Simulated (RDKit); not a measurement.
Conformational energy of C₃H₁₀Si₂, SMILES C=CC[SiH2][SiH3]. Scanned: dihedral C1–C2–C3–Si4 and dihedral C2–C3–Si4–Si5; all other coordinates were relaxed at GFN2-xTB. Points at φ and −φ are mirror images.

Atom numbering (GFN2-xTB optimised geometry, Å):
```
15

C      2.4381    -0.6400     0.4649
C      1.3777    -0.4491    -0.2999
C      0.7455     0.8690    -0.5589
Si    -0.9016     1.0271     0.4113
Si    -2.3179    -0.7216    -0.1160
H      2.9450     0.1839     0.9408
H      2.8482    -1.6194     0.6434
H      0.8869    -1.2967    -0.7643
H      0.5382     0.9747    -1.6253
H      1.4240     1.6729    -0.2728
H     -1.4477     2.3523     0.0762
H     -0.5490     1.0807     1.8375
H     -2.3197    -1.0334    -1.5503
H     -1.9591    -1.9670     0.5693
H     -3.7085    -0.4334     0.2439
```

Calculation: UFF // GFN2-xTB in RDKit.

Energy in kcal/mol above the lowest grid point; x is the dihedral C1–C2–C3–Si4 (°), y the dihedral C2–C3–Si4–Si5 (°).

```csv
y \ x,-150,-120,-90,-60,-30,0,30,60,90,120,150,180
180,1.4,0.9,0.7,0.3,3.8,5.1,3.8,0.3,0.7,0.9,1.4,0.2
150,2.3,1.8,1.6,1.3,5.9,6.9,4.4,1.1,1.8,1.8,2.3,1.2
120,3.3,2.7,2.4,2.1,6.0,9.1,6.3,2.1,2.6,3.1,3.6,2.3
90,2.2,1.6,1.1,1.4,5.1,7.5,5.4,1.1,1.4,2.0,2.4,1.0
60,1.6,0.7,0.4,1.6,6.6,6.5,4.4,0.0,0.6,1.1,1.7,0.4
30,2.8,2.0,1.7,3.1,10.5,11.5,6.2,1.3,1.5,2.1,3.0,1.8
0,4.0,3.3,2.8,3.3,10.3,14.9,10.3,3.3,2.8,3.3,4.0,3.3
-30,3.0,2.1,1.5,1.3,6.2,11.5,10.5,3.1,1.7,2.0,2.8,1.8
-60,1.7,1.1,0.6,0.0,4.4,6.5,6.6,1.6,0.4,0.7,1.6,0.4
-90,2.4,2.0,1.4,1.1,5.4,7.5,5.1,1.4,1.1,1.6,2.2,1.0
-120,3.6,3.1,2.6,2.1,6.3,9.1,6.0,2.1,2.4,2.7,3.3,2.3
-150,2.3,1.8,1.8,1.1,4.4,6.9,5.9,1.3,1.6,1.8,2.3,1.2
```

The six lowest points that lie below all their neighbours on the grid: x = -60, y = -60 (0.0 kcal/mol); x = 60, y = 60 (0.0 kcal/mol); x = 180, y = 180 (0.2 kcal/mol); x = -60, y = 180 (0.3 kcal/mol); x = 60, y = 180 (0.3 kcal/mol); x = 180, y = -60 (0.4 kcal/mol). The lowest path on the grid from the first to the second passes x = -60, y = -120 at 2.1 kcal/mol.
